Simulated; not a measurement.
## Refining one setting for a (100) slab of GePd (parent structure as set up here; 8 atoms in the cell)

```xyz
8
Lattice="3.4376 0.0000 0.0000 0.0000 3.3549 0.0000 0.0000 0.0000 23.9234" Properties=species:S:1:pos:R:3 pbc="T T T"
Ge     0.5819     1.6859     7.0141
Ge     2.2935     1.6714     9.9638
Ge     0.5624     1.6668    12.9591
Ge     2.3273     1.6574    15.9429
Pd     2.2688    -0.0017     8.0123
Pd     0.5644     0.0108    10.9564
Pd     2.2898     0.0051    13.9555
Pd     0.5706     0.0142    16.8894
```

Level of theory: PBE (plane waves, PAW).

The starting cell was generated: these elements placed on a structure prototype, without a prior relaxation; it need not be a known phase or ordering of this composition. The slab is cut from that crystal, and its faces are unrelaxed. Its atoms were displaced at random. Spin polarisation is off. The two faces of this cut differ, and no dipole correction was used.

Held fixed: basis.ecutwfc = 420 eV; kpoints.mp_grid.grid = 7 7 1; hamiltonian.xc = pbe; hamiltonian.pseudopotentials = {kind: paw} (the program's default PAW files); scf.occupations.method = fermi_dirac; scf.occupations.width = 0.1 eV.

ΔF is the free energy per atom less that of the last row (28.0).

The series runs over vacuum between outermost atoms (Å) = 3.0; 4.0; 5.0; 6.0; 8.0; 10.0; 12.0; 14.0; 15.0; 18.0; 22.0; 28.0.

**Question.** From which setting on does the largest force stay within 0.005 eV/Å of the last one?

**Answer.** From vacuum between outermost atoms (Å) = 8.0 on; the one before it is off by 0.019 eV/Å. The value it settles on is 0.853 eV/Å at this level of theory and with the other settings as held.

```tsv
vacuum between outermost atoms (Å)	ΔF (meV/atom)	largest force (eV/Å)	plane waves	iterations
3.0	-40.7	0.863	2899	7
4.0	-2.9	0.816	3127	8
5.0	1.84	0.883	3357	8
6.0	1.10	0.872	3589	8
8.0	0.15	0.857	4019	8
10.0	-0.01	0.854	4491	8
12.0	-0.02	0.854	4937	8
14.0	-0.02	0.853	5395	8
15.0	-0.01	0.853	5615	8
18.0	-0.01	0.853	6281	8
22.0	-0.01	0.853	7215	8
28.0	0.00	0.853	8555	8
```

Keys are those of the program.
